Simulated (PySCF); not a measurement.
Gas-phase reaction: Si3O3 + H2O + 2 CH3OH ⇌ 2 SiO(OH)2 + (CH3)2Si

Method: PySCF energies plus ideal-gas RRHO corrections (1 bar). † marks an energy on the PBE0/def2-TZVP geometry and frequencies; other levels use their own. MP2 and CCSD(T) freeze the core. 6-31G* has spherical d functions here. All species are closed-shell singlets. B3LYP is the form with VWN-RPA correlation. No R ln 2 is added for the mirror-image form of (CH3)2Si. Si3O3, SiO(OH)2, (CH3)2Si: computed as isolated molecules; such fragments, hydroxides, amides, oligomers or adducts are transient or little studied in the gas. MP2 isn't extrapolated to the basis-set limit; its ΔH°(298 K) is -46.7 kJ in def2-SVP and -104.3 kJ in def2-TZVPP. CCSD(T) isn't extrapolated to the basis-set limit; its ΔH°(298 K) is 7.3 kJ in def2-SVP and -61.0 kJ in def2-TZVPP. The harmonic model lacks anharmonicity and excited electronic states, which grow with temperature; levels with a mode under 35 cm⁻¹ are left out. Internal rotation in CH3OH, SiO(OH)2, (CH3)2Si is treated as a harmonic vibration of one conformer, which makes the entropy rough. Soft modes under 120 cm⁻¹ make the harmonic entropy rough for Si3O3.

| level | ΔE electronic, kJ | ΔH°(298 K), kJ | ΔS°(298 K), J/K | ΔG°(2000 K), kJ |
|---|---|---|---|---|
| B3LYP/6-31G* | 4 | -4 | -108 | 166 |
| B3LYP/def2-TZVP† | -45 | -53 | -115 | 128 |
| CCSD(T)/def2-SVP† | 15 | 7 | -115 | 189 |
| CCSD(T)/def2-TZVPP† | -53 | -61 | -115 | 121 |
| HF/def2-TZVP† | -20 | -28 | -115 | 154 |
| MP2/def2-TZVPP† | -96 | -104 | -115 | 78 |
| PBE0/def2-QZVP† | -59 | -67 | -115 | 115 |
| PBE0/def2-TZVP | -61 | -69 | -115 | 113 |
| LDA/def2-TZVP† | -73 | -81 | -115 | 101 |
| ωB97M-V/def2-TZVP† | -37 | -45 | -115 | 137 |
ΔH° is lowest at MP2/def2-TZVPP† and highest at CCSD(T)/def2-SVP†. No reference value is set beside these.
